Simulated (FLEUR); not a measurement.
FLEUR run on BaF2 (Fm-3m, 3 atoms in the cell): self-consistent single point.

Level of theory: LDA (Perdew-Zunger), all-electron FLAPW (FLEUR), scalar-relativistic valence run with FLEUR.

```
CELL_PARAMETERS angstrom
      0.00000     3.15645     3.15645
      3.15645     0.00000     3.15645
      3.15645     3.15645     0.00000
ATOMIC_POSITIONS crystal
  Ba 0.00000 0.00000 0.00000
  F  0.25000 0.25000 0.25000
  F  0.75000 0.75000 0.75000
```

Reference input (self-consistent single point, DFT, PBE, all-electron FLAPW (FLEUR), scalar-relativistic valence): Kmax = 4.6 1/bohr; GmaxXC = 18.4 1/bohr; xcFunctional = pbe; jspins = 1; l_soc = F; mode = hist; fermiSmearingEnergy = 0.0001 Htr; mesh (inpgen div1-3) = 5 5 5; inpgen gamma flag = false; Gmax = 18.4 1/bohr; numbands = 0; maxIterBroyd = 99. This run's input differs from it in these lines:

```diff
@@ -15,2 +15,3 @@
 &comp jspins=1 /
+&exco xctyp='pz' /
 &kpt div1=5 div2=5 div3=5 /
@@ -27,3 +28,3 @@
       <coreElectrons ctail="T" frcor="F" kcrel="0" coretail_lmax="0"/>
-      <xcFunctional name="pbe" relativisticCorrections="F"/>
+      <xcFunctional name="pz" relativisticCorrections="F"/>
       <magnetism jspins="1"/>
```

The program printed (abridged):

```
 Iteration:     1   Distance:      13.67637283 me/bohr^3
 Iteration:     2   Distance:      11.53298166 me/bohr^3
 Iteration:     3   Distance:       4.13902177 me/bohr^3
 Iteration:     4   Distance:       5.99319724 me/bohr^3
 Iteration:     5   Distance:       1.28434062 me/bohr^3
   [... 6 lines left out ...]
 Iteration:    12   Distance:       0.00057849 me/bohr^3
 Iteration:    13   Distance:       0.00012963 me/bohr^3
 Iteration:    14   Distance:       0.00003696 me/bohr^3
 Iteration:    15   Distance:       0.00000072 me/bohr^3
 Run finished successfully
 Stop message:
   Structural relaxation: Done

[file out, last iteration]
             iter=     16
[...]
          total density-effective poten   -1.3981230025E+04
          total charge density-energy d   -2.1178148208E+02
 Updated energy parameters for spin:           1
[...]
 fermi energy and band-weighting factors:
    0.470788    0.470788    0.507730

[...]
FERMIE:
          first approx. to ef    (T=0)  :   0.059082 htr   (energy of the highest occ. eigenvalue)
          number of occ. states  (T=0)  :        120
          first approx. to seigv (T=0)  :  -5.005890 htr
          sum of weights of occ. states :  12.000000
          sum of semicore charge        :   0.000000 e
FERHIS:  Fermi-Energy by histogram:
          bandgap                     :   0.231393 htr
   [... lines left out ...]
          charge neutrality (T=0)     :   0.000000    (zero if the highest occ. eigenvalue is "entirely" occupied)
 Direct bandgap for spin            1 :   0.23407621071014906       Htr
 ---->    free energy=                     -8332.1064830517 htr
   [... lines left out ...]
      extrapolation for T->0
 ---->    total electron energy=           -8332.1064830517 htr
 ***** TOTAL FORCES ON ATOMS *****
 TOTAL FORCE FOR ATOM TYPE=  1  X=  0.000   Y=  0.000   Z=  0.000
                       FX_TOT= 0.000000 FY_TOT= 0.000000 FZ_TOT= 0.000000
 TOTAL FORCE FOR ATOM TYPE=  2  X=  2.982   Y=  2.982   Z=  2.982
                       FX_TOT= 0.000000 FY_TOT= 0.000000 FZ_TOT= 0.000000
 Structural relaxation: Done
```

The run converged in 15 iterations. FLEUR gives forces in its relaxation mode, with a further iteration, so its stop message speaks of a relaxation. Against the reference run the gap on the mesh goes from 6.673 to 6.297 eV.

The starting cell comes from a database of computed structures (which also holds hypothetical and non-ambient phases and stackings), without a prior relaxation at this level. Its lattice was rescaled by a random factor within 2.5 % of one. Values depend on the basis (sphere radii, cutoffs, local orbitals), which need not be converged.
